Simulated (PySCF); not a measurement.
Isomers of C2H2O2. Isolated molecules, 0 K electronic values unless said otherwise. One relaxed conformer stands for each flexible species; it need not be the lowest. Strings in code marks are SMILES.

Calculation: PySCF with PBE-D3(BJ)/def2-TZVP // B3LYP-D3(BJ)/def2-TZVP. 

| species | LUMO (eV) | HOMO–LUMO gap (eV) |
|---|---|---|
| `O=C=CO` | [?] | 2.77 |
| `O=CC=O` (O–C–C–O torsion 180°) | -4.28 | 1.97 |
| `O=C1CO1` | -1.27 | 5.47 |

What belongs in the gaps?


- `O=C=CO`, LUMO (eV): -2.67
